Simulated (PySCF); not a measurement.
Gas-phase reaction: InF₃ + BrF = InBr + 2 F₂

Computed with PySCF and rigid-rotor harmonic-oscillator thermochemistry at 1 bar. † marks an energy on the PBE0/def2-TZVP geometry and frequencies. MP2 freezes the core. All species are closed-shell singlets. B3LYP is the form with VWN-RPA correlation. In: scalar-relativistic def2 core potential, no spin-orbit coupling. Br: all electrons, no relativistic terms. MP2 isn't extrapolated to the basis-set limit; its ΔH°(298 K) is 776.2 kJ in def2-SVP and 781.5 kJ in def2-TZVPP. The harmonic model lacks anharmonicity and excited electronic states, which grow with temperature; levels with a mode under 35 cm⁻¹ are left out.

ΔH° and ΔS° at 298 K: B3LYP/def2-TZVP† 722 kJ, 125 J/K; MP2/def2-SVP† 776 kJ, 125 J/K; MP2/def2-TZVPP† 781 kJ, 125 J/K.

Q: With the heat capacities included, give log10 K (1 bar) at 600, 1000, 1400, 1800, 2000 K from B3LYP/def2-TZVP†, MP2/def2-SVP†, MP2/def2-TZVPP†.

A: 
| T (K) | B3LYP/def2-TZVP† | MP2/def2-SVP† | MP2/def2-TZVPP† |
|---|---|---|---|
| 600 | -56.4 | -61.1 | -61.6 |
| 1000 | -31.4 | -34.2 | -34.5 |
| 1400 | -20.7 | -22.8 | -23.0 |
| 1800 | -14.8 | -16.4 | -16.6 |
| 2000 | -12.8 | -14.2 | -14.3 |
